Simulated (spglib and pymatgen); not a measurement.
**LaAlCuNi3: a form to analyse**

This cell was written in a non-standard basis with a shifted origin.

```yaml
crystal:
  lattice:
    - [-5.02815, -4.07132, 0.00000]
    - [2.44196, 0.00000, -4.49024]
    - [2.58619, -4.07132, 4.49024]
  atoms:
    - { symbol: Al, position: [0.97775, 0.03224, 0.53422] }
    - { symbol: Al, position: [0.47775, 0.53224, 0.03422] }
    - { symbol: Cu, position: [0.97775, 0.53224, 0.53422] }
    - { symbol: Cu, position: [0.47775, 0.03224, 0.03422] }
    - { symbol: La, position: [0.97775, 0.03224, 0.03422] }
    - { symbol: La, position: [0.47775, 0.53224, 0.53422] }
    - { symbol: Ni, position: [0.81160, 0.53568, 0.20036] }
    - { symbol: Ni, position: [0.22775, 0.78224, 0.28422] }
    - { symbol: Ni, position: [0.64389, 0.02881, 0.36807] }
    - { symbol: Ni, position: [0.14389, 0.52881, 0.86807] }
    - { symbol: Ni, position: [0.31160, 0.03568, 0.70036] }
    - { symbol: Ni, position: [0.72775, 0.28224, 0.78422] }
```

**Question.** Find the space group, the conventional cell and the occupied Wyckoff positions.

**Answer.** Monoclinic, point group 2/m, Pearson symbol mP6; the primitive cell holds 6 atoms. Sites, in one of the equivalent choices of origin:

Space group P2/m (No. 10); a = 5.0282 Å, b = 4.0713 Å, c = 5.1113 Å, α = γ = 90.00°, β = 118.54°

```json
[
 {"atom": "La", "site": "1g", "symmetry": "2/m", "x": "0.5000", "y": "0.0000", "z": "0.5000"},
 {"atom": "Al", "site": "1b", "symmetry": "2/m", "x": "0.0000", "y": "0.5000", "z": "0.0000"},
 {"atom": "Cu", "site": "1f", "symmetry": "2/m", "x": "0.0000", "y": "0.5000", "z": "0.5000"},
 {"atom": "Ni", "site": "2m", "symmetry": "m", "x": "0.8323", "y": "0.0000", "z": "0.1627"},
 {"atom": "Ni", "site": "1e", "symmetry": "2/m", "x": "0.5000", "y": "0.5000", "z": "0.0000"}
]
```

Coordinates from mp-1222956 of the Materials Project (computed, not measured). Analysis: spglib and pymatgen, 0.01 Å.
